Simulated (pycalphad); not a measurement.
CALPHAD calculation (pycalphad, COST 507 light-alloy database (1999)), 1 atm. These are 1990s assessments: newer ones move some temperatures and phases. The system is extrapolated from its subsystems; higher-order compounds may be missing. Diffusion is slow at the low end, where real alloys seldom reach equilibrium.

Molar enthalpy of Mg-1.976Zn-13Cu-11.58Al (wt.%) in equilibrium (SER reference):

```json
[
 {"T (°C)": "777", "H (kJ/mol)": "27.81", "phases": "liquid"},
 {"T (°C)": "737", "H (kJ/mol)": "26.46", "phases": "liquid"},
 {"T (°C)": "697", "H (kJ/mol)": "25.10", "phases": "liquid"},
 {"T (°C)": "657", "H (kJ/mol)": "23.75", "phases": "liquid"},
 {"T (°C)": "617", "H (kJ/mol)": "22.41", "phases": "liquid"},
 {"T (°C)": "577", "H (kJ/mol)": "21.11", "phases": "liquid"},
 {"T (°C)": "557", "H (kJ/mol)": "20.47", "phases": "liquid"},
 {"T (°C)": "537", "H (kJ/mol)": "19.50", "phases": "liquid + hcp"},
 {"T (°C)": "497", "H (kJ/mol)": "14.94", "phases": "liquid + hcp + LAVES_C15"},
 {"T (°C)": "457", "H (kJ/mol)": "9.42", "phases": "hcp + LAVES_C36 + liquid"},
 {"T (°C)": "437", "H (kJ/mol)": "8.43", "phases": "hcp + LAVES_C36"},
 {"T (°C)": "417", "H (kJ/mol)": "7.77", "phases": "hcp + LAVES_C36 + LAVES_C14"},
 {"T (°C)": "377", "H (kJ/mol)": "6.30", "phases": "hcp + LAVES_C14 + LAVES_C36 + QPHASE"},
 {"T (°C)": "337", "H (kJ/mol)": "4.91", "phases": "hcp + QPHASE + LAVES_C14 + LAVES_C36"},
 {"T (°C)": "297", "H (kJ/mol)": "3.60", "phases": "hcp + QPHASE + LAVES_C14 + LAVES_C36"},
 {"T (°C)": "257", "H (kJ/mol)": "2.37", "phases": "hcp + QPHASE + LAVES_C14 + LAVES_C36"},
 {"T (°C)": "217", "H (kJ/mol)": "1.19", "phases": "hcp + QPHASE + LAVES_C14 + LAVES_C36"},
 {"T (°C)": "177", "H (kJ/mol)": "0.05", "phases": "hcp + QPHASE + LAVES_C14 + LAVES_C36"},
 {"T (°C)": "137", "H (kJ/mol)": "-1.06", "phases": "hcp + QPHASE + LAVES_C36 + MGZN"},
 {"T (°C)": "97", "H (kJ/mol)": "-2.16", "phases": "hcp + QPHASE + LAVES_C36 + MGZN"}
]
```

Cooling from 557 °C to 437 °C, across the freezing range, releases 12.0 kJ/mol, or 444 J/g. The slope is 32 J/(mol K) in the liquid and 33 J/(mol K) just below the solidus, where it includes any heat of precipitation. Liquidus 541 °C, solidus 444 °C. Changes were sought between steps of 20 K, so a narrower field can be missed.

Database names, with the compositions (at.%) that they take in these runs: LAVES_C15: Cu 36 Mg 34 Al 30; LAVES_C36: Al 31-36 Mg 33 Cu 28-31 Zn 1-8; LAVES_C14: Al 33-37 Mg 33 Cu 24-26 Zn 3-10; QPHASE: Al 44 Mg 37 Cu 19; MGZN: Mg 48 Zn 46 Cu 5 Al 0.
